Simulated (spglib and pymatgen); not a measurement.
```
CELL_PARAMETERS angstrom
      2.99026    -4.78864     0.00000
      2.99026     4.78864     0.00000
      0.00000     0.00000     6.54723
ATOMIC_POSITIONS crystal
  Na 0.50000 0.50000 0.00000
  Na 0.50000 0.50000 0.50000
  Hg 0.81187 0.18813 0.25000
  Hg 0.18813 0.81187 0.75000
  P  0.13923 0.86077 0.25000
  P  0.86077 0.13923 0.75000
  O  0.73989 0.83473 0.75000
  O  0.26011 0.16527 0.25000
  O  0.83473 0.73989 0.25000
  O  0.16527 0.26011 0.75000
  O  0.75455 0.24545 0.93454
  O  0.24545 0.75455 0.06546
  O  0.24545 0.75455 0.43454
  O  0.75455 0.24545 0.56546
```

Give the reciprocal lattice vectors (with 2π) and the volume of the Brillouin zone.

rows in 1/Å:
```
 1.0506  -0.6561   0.0000
 1.0506   0.6561   0.0000
 0.0000   0.0000   0.9597
```

Zone volume 1.323 Å⁻³.

Reduce the Γ-centred 6×6×4 Monkhorst–Pack mesh by symmetry and time reversal: how many points are left?

39 of 144.

Structure: Materials Project mp-8153, relaxed with DFT. Analysis: spglib and pymatgen, 0.01 Å.
